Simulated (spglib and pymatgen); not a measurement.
Here is the system:

```xyz
13
Lattice="-3.1660 3.1660 4.6774 3.1660 -3.1660 4.6774 3.1660 3.1660 -4.6774" Properties=species:S:1:pos:R:3 pbc="T T T"
Ba     3.1660     0.0000     2.3387
Y      0.0000     0.0000     0.0000
Fe     2.9716     1.6414    -1.1228
Fe     1.6414     3.3603     1.1228
Fe     0.1943     1.5246     3.5546
Fe     1.5246    -0.1943     5.8001
O     -1.2493     1.9220     4.9031
O      1.9220     1.2493     4.4517
O      4.4153     1.2440     0.2257
O      1.2440     1.9166    -0.2257
O      0.0000     0.0000     7.0583
O      0.0000     0.0000     2.2965
O      0.0000     3.1660     2.3387
```

Q: Reduce this cell to its standard setting and name the space group.

A: Tetragonal, point group -4, Pearson symbol tI26; the primitive cell holds 13 atoms. Sites, in one of the equivalent choices of origin:

Space group I-4 (No. 82); a = 6.3319 Å, b = 6.3319 Å, c = 9.3548 Å, α = 90.00°, β = 90.00°, γ = 90.00°

```csv
atom,site,symmetry,x,y,z
Ba,2d,-4..,0.5000,0.0000,0.2500
Y,2a,-4..,0.0000,0.0000,0.0000
Fe,8g,1,0.0307,0.2408,0.3800
O,8g,1,0.6973,0.1965,0.0241
O,4e,2..,0.0000,0.0000,0.2455
O,2c,-4..,0.0000,0.5000,0.2500
```

Structure: Materials Project mp-1105068, relaxed with DFT. Analysis: spglib and pymatgen, 0.01 Å.
